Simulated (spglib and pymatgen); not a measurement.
**Pr(FeSb$_{3}$)$_{4}$ in Im-3**

Space group Im-3 (No. 204); a = b = c = 9.1401 Å, α = β = γ = 90.00°

```csv
atom,site,symmetry,x,y,z
Pr,2a,m-3.,0.0000,0.0000,0.0000
Fe,8c,.-3.,0.2500,0.2500,0.2500
Sb,24g,m..,0.0000,0.3352,0.1622
```

### Question
List all atoms of the conventional cell.

### Answer
34 atoms, in fractional coordinates:

| atom | x | y | z |
|---|---|---|---|
| Pr | 0.0000 | 0.0000 | 0.0000 |
| Pr | 0.5000 | 0.5000 | 0.5000 |
| Fe | 0.2500 | 0.2500 | 0.2500 |
| Fe | 0.2500 | 0.2500 | 0.7500 |
| Fe | 0.2500 | 0.7500 | 0.2500 |
| Fe | 0.2500 | 0.7500 | 0.7500 |
| Fe | 0.7500 | 0.2500 | 0.2500 |
| Fe | 0.7500 | 0.2500 | 0.7500 |
| Fe | 0.7500 | 0.7500 | 0.2500 |
| Fe | 0.7500 | 0.7500 | 0.7500 |
| Sb | 0.0000 | 0.3352 | 0.1622 |
| Sb | 0.0000 | 0.3352 | 0.8378 |
| Sb | 0.0000 | 0.6648 | 0.1622 |
| Sb | 0.0000 | 0.6648 | 0.8378 |
| Sb | 0.1622 | 0.0000 | 0.3352 |
| Sb | 0.1622 | 0.0000 | 0.6648 |
| Sb | 0.1648 | 0.3378 | 0.5000 |
| Sb | 0.1648 | 0.6622 | 0.5000 |
| Sb | 0.3352 | 0.1622 | 0.0000 |
| Sb | 0.3352 | 0.8378 | 0.0000 |
| Sb | 0.3378 | 0.5000 | 0.1648 |
| Sb | 0.3378 | 0.5000 | 0.8352 |
| Sb | 0.5000 | 0.1648 | 0.3378 |
| Sb | 0.5000 | 0.1648 | 0.6622 |
| Sb | 0.5000 | 0.8352 | 0.3378 |
| Sb | 0.5000 | 0.8352 | 0.6622 |
| Sb | 0.6622 | 0.5000 | 0.1648 |
| Sb | 0.6622 | 0.5000 | 0.8352 |
| Sb | 0.6648 | 0.1622 | 0.0000 |
| Sb | 0.6648 | 0.8378 | 0.0000 |
| Sb | 0.8352 | 0.3378 | 0.5000 |
| Sb | 0.8352 | 0.6622 | 0.5000 |
| Sb | 0.8378 | 0.0000 | 0.3352 |
| Sb | 0.8378 | 0.0000 | 0.6648 |

Coordinates from mp-1188509 of the Materials Project (computed, not measured). Worked out with spglib and pymatgen to 0.01 Å.
